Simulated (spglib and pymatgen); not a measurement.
## KCSN: one structure

```
KCSN
1.0
   -3.95524     3.37948     3.37539
    3.95524    -3.37948     3.37539
    3.95524     3.37948    -3.37539
K C S N
2 2 2 2
Direct
  0.25026   0.25026   0.00000
  0.25026   0.75026   0.50000
  0.79613   0.52330   0.77283
  0.75047   0.02330   0.22717
  0.45207   0.35165   0.60042
  0.75123   0.85165   0.39958
  0.04459   0.64900   0.89559
  0.75341   0.14900   0.10441
```

Q: Compute the reciprocal basis b1, b2, b3 (a_i·b_j = 2π δ_ij).

A: rows in 1/Å:
```
0.0000  0.9296  0.9307
0.7943  0.0000  0.9307
0.7943  0.9296  0.0000
```

Zone volume 1.374 Å⁻³.

Q: Reduce the Γ-centred 10×10×10 Monkhorst–Pack mesh by symmetry and time reversal: how many points are left?

A: 171 of 1000.

Structure: Materials Project mp-1223509, relaxed with DFT. Analysis: spglib and pymatgen, 0.01 Å.
